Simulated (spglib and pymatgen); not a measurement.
Space group P4mm (No. 99); a = 4.078 Å, b = 4.078 Å, c = 16.697 Å, α = 90.00°, β = 90.00°, γ = 90.00°

| atom | site | symmetry | x | y | z |
|---|---|---|---|---|---|
| Mg | 1a | 4mm | 0.0000 | 0.0000 | 0.8718 |
| Mg | 1a | 4mm | 0.0000 | 0.0000 | 0.1260 |
| Mg | 1b | 4mm | 0.5000 | 0.5000 | 0.6254 |
| Au | 2c | 2mm. | 0.0000 | 0.5000 | 0.0003 |
| Au | 2c | 2mm. | 0.0000 | 0.5000 | 0.5030 |
| Au | 1b | 4mm | 0.5000 | 0.5000 | 0.1238 |
| Au | 1a | 4mm | 0.0000 | 0.0000 | 0.6252 |
| Au | 1a | 4mm | 0.0000 | 0.0000 | 0.3782 |
| Au | 1b | 4mm | 0.5000 | 0.5000 | 0.8771 |
| Au | 2c | 2mm. | 0.0000 | 0.5000 | 0.2471 |
| Au | 2c | 2mm. | 0.0000 | 0.5000 | 0.7499 |
| Au | 1b | 4mm | 0.5000 | 0.5000 | 0.3719 |

The cell is strained by +3 % along [001]; perpendicular directions and fractional coordinates are kept.

What space group results, and how do the sites split?

Tetragonal, point group 4mm (order 8, from 8), Pearson symbol tP16. Geometry alone; nothing is said of energy. Sites in one of the equivalent settings:

Space group P4mm (No. 99); a = 4.0781 Å, b = 4.0781 Å, c = 17.1981 Å, α = 90.00°, β = 90.00°, γ = 90.00°

| atom | site | symmetry | x | y | z |
|---|---|---|---|---|---|
| Mg | 1a | 4mm | 0.0000 | 0.0000 | 0.8718 |
| Mg | 1a | 4mm | 0.0000 | 0.0000 | 0.1260 |
| Mg | 1b | 4mm | 0.5000 | 0.5000 | 0.6254 |
| Au | 2c | 2mm. | 0.0000 | 0.5000 | 0.0003 |
| Au | 2c | 2mm. | 0.0000 | 0.5000 | 0.5030 |
| Au | 1b | 4mm | 0.5000 | 0.5000 | 0.1238 |
| Au | 1a | 4mm | 0.0000 | 0.0000 | 0.6252 |
| Au | 1a | 4mm | 0.0000 | 0.0000 | 0.3782 |
| Au | 1b | 4mm | 0.5000 | 0.5000 | 0.8771 |
| Au | 2c | 2mm. | 0.0000 | 0.5000 | 0.2471 |
| Au | 2c | 2mm. | 0.0000 | 0.5000 | 0.7499 |
| Au | 1b | 4mm | 0.5000 | 0.5000 | 0.3719 |

Coordinates from mp-1222172 of the Materials Project (computed, not measured). Analysis: spglib and pymatgen, 0.01 Å.
